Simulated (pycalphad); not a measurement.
Phase fractions of Zn-17.86Mg (wt.%)

CALPHAD calculation (pycalphad, COST 507 light-alloy database (1999)), 1 atm. The database dates from 1999; later assessments differ in places, in temperatures and in the compounds included. Amounts are mole fractions of atoms. Kinetics are ignored, which matters at the lower temperatures.

```
T (K)  LAVES_C14  liquid  MG2ZN3
-----  ---------  ------  ------
850        0.578   0.422       -
830          [?]     [?]       -
810        0.808   0.192       -
790        0.840   0.160       -
770        0.861   0.139       -
750        0.875   0.125       -
730        0.886   0.114       -
710        0.894   0.106       -
690        0.900   0.100       -
670        0.499       -   0.501
650        0.493       -   0.507
630        0.488       -   0.512
610        0.484       -   0.516
590        0.480       -   0.520
570        0.477       -   0.523
550        0.475       -   0.525
530        0.472       -   0.528
510        0.471       -   0.529
490        0.469       -   0.531
470        0.468       -   0.532
450        0.467       -   0.533
430        0.467       -   0.533
410        0.466       -   0.534
390        0.466       -   0.534
370        0.465       -   0.535
350        0.465       -   0.535
330        0.465       -   0.535
310        0.465       -   0.535
```

**Question.** What belongs in the gaps?

**Answer.** 
- 830, LAVES_C14: 0.748
- 830, liquid: 0.252

Database names, with the compositions (at.%) that they take in these runs: LAVES_C14: Zn 66 Mg 33; MG2ZN3: Zn 60 Mg 40.
